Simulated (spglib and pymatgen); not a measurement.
```
CELL_PARAMETERS angstrom
      8.04265     0.00000     0.00000
     -4.02132     6.96514     0.00000
      0.00000     0.00000     5.52128
ATOMIC_POSITIONS crystal
  Zr 0.33333 0.66667 0.50000
  Zr 0.66667 0.33333 0.50000
  Zr 0.66667 0.33333 0.00000
  Zr 0.33333 0.66667 0.00000
  Zr 0.75700 0.00000 0.25000
  Zr 0.24300 0.00000 0.75000
  Zr 0.75700 0.75700 0.75000
  Zr 0.24300 0.24300 0.25000
  Zr 0.00000 0.75700 0.25000
  Zr 0.00000 0.24300 0.75000
  Ir 0.39737 0.00000 0.25000
  Ir 0.60263 0.00000 0.75000
  Ir 0.39737 0.39737 0.75000
  Ir 0.60263 0.60263 0.25000
  Ir 0.00000 0.39737 0.25000
  Ir 0.00000 0.60263 0.75000
```

**Question.** Give the reciprocal lattice vectors (with 2π) and the volume of the Brillouin zone.

**Answer.** rows in 1/Å:
```
0.7812  0.4510  0.0000
0.0000  0.9021  0.0000
0.0000  0.0000  1.1380
```

Zone volume 0.8020 Å⁻³.

**Question.** How many irreducible k-points remain of a Γ-centred 4×4×4 mesh, with time reversal?

**Answer.** 12 of 64.

Structure: Materials Project mp-1188697, relaxed with DFT. Worked out with spglib and pymatgen to 0.01 Å.
